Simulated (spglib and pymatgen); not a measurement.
## ScFeB$_{4}$: one structure

This cell was written in a non-standard basis with a shifted origin.

```
ScFeB4
1.0
    5.76754    11.13356    -3.22708
    5.76754     0.00000     3.22708
    0.00000     0.00000    -3.22708
B Fe Sc
16 4 4
Direct
  0.08456   0.92546   0.06966
  0.86818   0.48879   0.84937
  0.94735   0.66059   0.94200
  0.09300   0.60588   0.74164
  0.58456   0.34914   0.99334
  0.20544   0.99344   0.01676
  0.36818   0.21857   0.07915
  0.93026   0.15649   0.45499
  0.59300   0.65184   0.28760
  0.85109   0.98469   0.36236
  0.71388   0.71982   0.23470
  0.43026   0.42671   0.22521
  0.44735   0.88843   0.66984
  0.21388   0.29614   0.31102
  0.35109   0.75685   0.63452
  0.70544   0.03940   0.56272
  0.98865   0.86776   0.60787
  0.30979   0.04662   0.46559
  0.80979   0.77752   0.69649
  0.48865   0.59866   0.83877
  0.24932   0.60097   0.08041
  0.54912   0.04431   0.22395
  0.74932   0.34411   0.32355
  0.04912   0.30117   0.98081
```

**Question.** Reduce this cell to its standard setting and name the space group.

**Answer.** Orthorhombic, point group mmm, Pearson symbol oP24; the primitive cell holds 24 atoms. Sites, in one of the equivalent choices of origin:

Space group Pbam (No. 55); a = 5.7675 Å, b = 11.1336 Å, c = 3.2271 Å, α = β = γ = 90.00°

```tsv
atom	site	symmetry	x	y	z
Sc	4g	..m	0.1284	0.1499	0.0000
Fe	4g	..m	0.1345	0.4106	0.0000
B	4h	..m	0.2882	0.3147	0.5000
B	4h	..m	0.3649	0.4690	0.5000
B	4h	..m	0.3861	0.0481	0.5000
B	4h	..m	0.4770	0.1938	0.5000
```

Coordinates from mp-1191106 of the Materials Project (computed, not measured). Analysis: spglib and pymatgen, 0.01 Å.
